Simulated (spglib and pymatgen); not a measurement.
Space group P-42₁m (No. 113); a = 7.3443 Å, b = 7.3443 Å, c = 4.7923 Å, α = 90.00°, β = 90.00°, γ = 90.00°

```csv
atom,site,symmetry,x,y,z
Dy,4e,..m,0.1587,0.3413,0.5104
Be,4e,..m,0.1360,0.6360,0.0410
Si,2a,-4..,0.0000,0.0000,0.0000
O,2c,2.mm,0.0000,0.5000,0.1842
O,4e,..m,0.3595,0.1405,0.2913
O,8f,1,0.1634,0.0809,0.8003
```

Question: Expand the sites to the full conventional cell.

Answer: 24 atoms, in fractional coordinates:

| atom | x | y | z |
|---|---|---|---|
| Dy | 0.1587 | 0.3413 | 0.5104 |
| Dy | 0.3413 | 0.8413 | 0.4896 |
| Dy | 0.6587 | 0.1587 | 0.4896 |
| Dy | 0.8413 | 0.6587 | 0.5104 |
| Be | 0.1360 | 0.6360 | 0.0410 |
| Be | 0.3640 | 0.1360 | 0.9590 |
| Be | 0.6360 | 0.8640 | 0.9590 |
| Be | 0.8640 | 0.3640 | 0.0410 |
| Si | 0.0000 | 0.0000 | 0.0000 |
| Si | 0.5000 | 0.5000 | 0.0000 |
| O | 0.0000 | 0.5000 | 0.1842 |
| O | 0.5000 | 0.0000 | 0.8158 |
| O | 0.1405 | 0.6405 | 0.7087 |
| O | 0.3595 | 0.1405 | 0.2913 |
| O | 0.6405 | 0.8595 | 0.2913 |
| O | 0.8595 | 0.3595 | 0.7087 |
| O | 0.0809 | 0.8366 | 0.1997 |
| O | 0.1634 | 0.0809 | 0.8003 |
| O | 0.3366 | 0.5809 | 0.1997 |
| O | 0.4191 | 0.3366 | 0.8003 |
| O | 0.5809 | 0.6634 | 0.8003 |
| O | 0.6634 | 0.4191 | 0.1997 |
| O | 0.8366 | 0.9191 | 0.8003 |
| O | 0.9191 | 0.1634 | 0.1997 |

The structure is the DFT-relaxed one (GGA, GGA+U or r2SCAN) of Materials Project entry mp-1213057. Analysis: spglib and pymatgen, 0.01 Å.
